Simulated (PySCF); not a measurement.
Cl2F2HMoN, SMILES [F][Mo]([Cl])(=[NH])([Cl])[F], multiplicity 1.

Coordinates come from a PBE-D3(BJ)/def2-SVP optimisation. The multiplicity is an assumed one; no other spin state was optimised. The structure was generated by enumeration; whether it is a known compound was not checked. The def2 effective core potentials stand for the cores of Mo; spin–orbit coupling is left out.

Two levels are set side by side: PBE/def2-TZVP (PySCF) and CAM-B3LYP/def2-TZVP (PySCF). Same geometry, gas phase. Differences are taken from unrounded values.

```csv
quantity,CAM-B3LYP
orbital gap (eV),6.80
highest occupied level (eV),-10.59
lowest empty level (eV),-3.79
dipole moment (D),3.31
mean polarisability (bohr³),77.3
```

**Question.** What does PBE give, and how far is it from CAM-B3LYP? (Estimate from the structure and the level; the computed values follow.)

**Answer.** 
```csv
quantity,PBE,PBE minus CAM-B3LYP
orbital gap (eV),2.48,-4.32
highest occupied level (eV),-7.89,2.71
lowest empty level (eV),-5.41,-1.62
dipole moment (D),2.87,-0.43
mean polarisability (bohr³),81.4,4.1
```

PBE's occupied levels lie high since its potential decays too fast outside the molecule; exact exchange lowers them and widens the gap. Loosely held outer electrons make PBE densities more polarisable. Differences between two approximate levels are no errors against the true value.

Rough cost on one machine, each run with all the roots and properties that it gave: CAM-B3LYP against PBE within a factor of 2.
